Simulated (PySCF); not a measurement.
C2H6As (SMILES C[As]C), doublet, at a GFN2-xTB geometry, with bond 7-3 at 1.3 times its length; SVWN5/STO-3G in PySCF.

The PySCF input:
```python
from pyscf import gto, scf, dft

mol = gto.M(
    atom='''
C     1.431657   -0.266627    0.835625
As    0.015498    0.119706   -0.485915
C    -1.483067   -0.130453    0.776206
H     1.314540   -1.270792    1.242075
H     2.417162   -0.195106    0.381065
H     1.385752    0.438154    1.665350
H    -1.474751   -1.443370    1.307864
H    -2.438314    0.031738    0.282082
H    -1.405458    0.568558    1.608449
''',
    basis='sto-3g',
    charge=0,
    spin=1,
    verbose=4,
)

mf = dft.UKS(mol)
mf.xc = 'lda,vwn'
mf.conv_tol_grad = 1e-3
mf.kernel()
```

Output, abridged:

```
PySCF version 2.14.0

[INPUT] verbose = 4
[INPUT] num. atoms = 9
[INPUT] num. electrons = 51
[INPUT] charge = 0
[INPUT] spin (= nelec alpha-beta = 2S) = 1
[INPUT] symmetry False subgroup None
[INPUT] Mole.unit = angstrom
[INPUT] Symbol           X                Y                Z      unit          X                Y                Z       unit  Magmom
[INPUT]  1 C      1.431657000000  -0.266627000000   0.835625000000 AA    2.705439634316  -0.503852007414   1.579102392840 Bohr   0.0
[INPUT]  2 As     0.015498000000   0.119706000000  -0.485915000000 AA    0.029286975479   0.226211555467  -0.918246269818 Bohr   0.0
[INPUT]  3 C     -1.483067000000  -0.130453000000   0.776206000000 AA   -2.802590454380  -0.246520442128   1.466816756244 Bohr   0.0
[INPUT]  4 H      1.314540000000  -1.270792000000   1.242075000000 AA    2.484120579786  -2.401448841288   2.347181576169 Bohr   0.0
[INPUT]  5 H      2.417162000000  -0.195106000000   0.381065000000 AA    4.567774178706  -0.368696905259   0.720108485657 Bohr   0.0
[INPUT]  6 H      1.385752000000   0.438154000000   1.665350000000 AA    2.618691756568   0.827991060383   3.147055401544 Bohr   0.0
[INPUT]  7 H     -1.474751000000  -1.443370000000   1.307864000000 AA   -2.786875491928  -2.727573996413   2.471504768178 Bohr   0.0
[INPUT]  8 H     -2.438314000000   0.031738000000   0.282082000000 AA   -4.607745665693   0.059976127741   0.533057724670 Bohr   0.0
[INPUT]  9 H     -1.405458000000   0.568558000000   1.608449000000 AA   -2.655930699579   1.074418905930   3.039528095331 Bohr   0.0

nuclear repulsion = 178.394124068852
number of shells = 20
number of NR pGTOs = 102
number of NR cGTOs = 34
basis = sto-3g
ecp = {}

******** <class 'pyscf.dft.uks.UKS'> ********
method = UKS
initial guess = minao
damping factor = 0
level_shift factor = 0
DIIS = <class 'pyscf.scf.diis.CDIIS'>
diis_start_cycle = 1
diis_space = 8
diis_damp = 0
SCF conv_tol = 1e-09
SCF conv_tol_grad = 0.001
SCF max_cycles = 50
direct_scf = True
direct_scf_tol = 1e-13
number electrons alpha = 26  beta = 25
XC library pyscf.dft.libxc version 7.1.2
    S. Lehtola, C. Steigemann, M. J. T. Oliveira, and M. A. L. Marques,  SoftwareX 7, 1–5 (2018)
XC functionals = lda,vwn
    P. A. M. Dirac,  Math. Proc. Cambridge Philos. Soc. 26, 376 (1930)
    F. Bloch,  Z. Phys. 57, 545 (1929)
    S. H. Vosko, L. Wilk, and M. Nusair,  Can. J. Phys. 58, 1200 (1980)
radial grids:
    Treutler-Ahlrichs [JCP 102, 346 (1995); DOI:10.1063/1.469408] (M4) radial grids

becke partition: Becke, JCP 88, 2547 (1988); DOI:10.1063/1.454033
pruning grids: <function nwchem_prune>
grids dens level: 3
symmetrized grids: False
atomic radii adjust function: <function treutler_atomic_radii_adjust>
small_rho_cutoff = 0
tot grids = 107512
init E= -2282.31606887309

cycle= 1 E= -2284.96574974036  delta_E= -2.65  |g|= 0.386  |ddm|= 2.51
cycle= 2 E= -2284.9841866129  delta_E= -0.0184  |g|= 0.34  |ddm|= 1.59
cycle= 3 E= -2285.12440569093  delta_E= -0.14  |g|= 0.0532  |ddm|= 1.01
cycle= 4 E= -2285.12618015052  delta_E= -0.00177  |g|= 0.0351  |ddm|= 0.148
cycle= 5 E= -2285.12687309973  delta_E= -0.000693  |g|= 0.012  |ddm|= 0.0612
cycle= 6 E= -2285.12699009092  delta_E= -0.000117  |g|= 0.00182  |ddm|= 0.0197
cycle= 7 E= -2285.12699206835  delta_E= -1.98e-06  |g|= 0.00077  |ddm|= 0.00378
cycle= 8 E= -2285.12699251045  delta_E= -4.42e-07  |g|= 8.1e-05  |ddm|= 0.00142
cycle= 9 E= -2285.12699251876  delta_E= -8.31e-09  |g|= 1.51e-05  |ddm|= 0.000263
cycle= 10 E= -2285.1269925191  delta_E= -3.37e-10  |g|= 3.33e-06  |ddm|= 5.68e-05
Extra cycle  E= -2285.12699251912  delta_E= -2e-11  |g|= 1.66e-06  |ddm|= 1.55e-05
converged SCF energy = -2285.12699251912  <S^2> = 0.75125845  2S+1 = 2.0012581
```
